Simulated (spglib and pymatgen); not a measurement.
Dy$_{2}$Nb$_{3}$Ge$_{4}$ in Pnma

Space group Pnma (No. 62); a = 6.992 Å, b = 13.543 Å, c = 7.180 Å, α = β = γ = 90.00°

```json
[
 {"atom": "Dy", "site": "8d", "symmetry": "1", "x": "0.0024", "y": "0.0955", "z": "0.8257"},
 {"atom": "Nb", "site": "4c", "symmetry": ".m.", "x": "0.1643", "y": "0.2500", "z": "0.4869"},
 {"atom": "Nb", "site": "8d", "symmetry": "1", "x": "0.3401", "y": "0.1266", "z": "0.1721"},
 {"atom": "Ge", "site": "4c", "symmetry": ".m.", "x": "0.1957", "y": "0.7500", "z": "0.3636"},
 {"atom": "Ge", "site": "4c", "symmetry": ".m.", "x": "0.0400", "y": "0.2500", "z": "0.1205"},
 {"atom": "Ge", "site": "8d", "symmetry": "1", "x": "0.1741", "y": "0.0413", "z": "0.4615"}
]
```

**Question.** List all atoms of the conventional cell.

**Answer.** 36 atoms, in fractional coordinates:

| atom | x | y | z |
|---|---|---|---|
| Dy | 0.0024 | 0.0955 | 0.8257 |
| Dy | 0.0024 | 0.4045 | 0.8257 |
| Dy | 0.4976 | 0.5955 | 0.3257 |
| Dy | 0.4976 | 0.9045 | 0.3257 |
| Dy | 0.5024 | 0.0955 | 0.6743 |
| Dy | 0.5024 | 0.4045 | 0.6743 |
| Dy | 0.9976 | 0.5955 | 0.1743 |
| Dy | 0.9976 | 0.9045 | 0.1743 |
| Nb | 0.1643 | 0.2500 | 0.4869 |
| Nb | 0.3357 | 0.7500 | 0.9869 |
| Nb | 0.6643 | 0.2500 | 0.0131 |
| Nb | 0.8357 | 0.7500 | 0.5131 |
| Nb | 0.1599 | 0.6266 | 0.6721 |
| Nb | 0.1599 | 0.8734 | 0.6721 |
| Nb | 0.3401 | 0.1266 | 0.1721 |
| Nb | 0.3401 | 0.3734 | 0.1721 |
| Nb | 0.6599 | 0.6266 | 0.8279 |
| Nb | 0.6599 | 0.8734 | 0.8279 |
| Nb | 0.8401 | 0.1266 | 0.3279 |
| Nb | 0.8401 | 0.3734 | 0.3279 |
| Ge | 0.1957 | 0.7500 | 0.3636 |
| Ge | 0.3043 | 0.2500 | 0.8636 |
| Ge | 0.6957 | 0.7500 | 0.1364 |
| Ge | 0.8043 | 0.2500 | 0.6364 |
| Ge | 0.0400 | 0.2500 | 0.1205 |
| Ge | 0.4600 | 0.7500 | 0.6205 |
| Ge | 0.5400 | 0.2500 | 0.3795 |
| Ge | 0.9600 | 0.7500 | 0.8795 |
| Ge | 0.1741 | 0.0413 | 0.4615 |
| Ge | 0.1741 | 0.4587 | 0.4615 |
| Ge | 0.3259 | 0.5413 | 0.9615 |
| Ge | 0.3259 | 0.9587 | 0.9615 |
| Ge | 0.6741 | 0.0413 | 0.0385 |
| Ge | 0.6741 | 0.4587 | 0.0385 |
| Ge | 0.8259 | 0.5413 | 0.5385 |
| Ge | 0.8259 | 0.9587 | 0.5385 |

The structure is the DFT-relaxed one (GGA, GGA+U or r2SCAN) of Materials Project entry mp-1204364. Analysis: spglib and pymatgen, 0.01 Å.
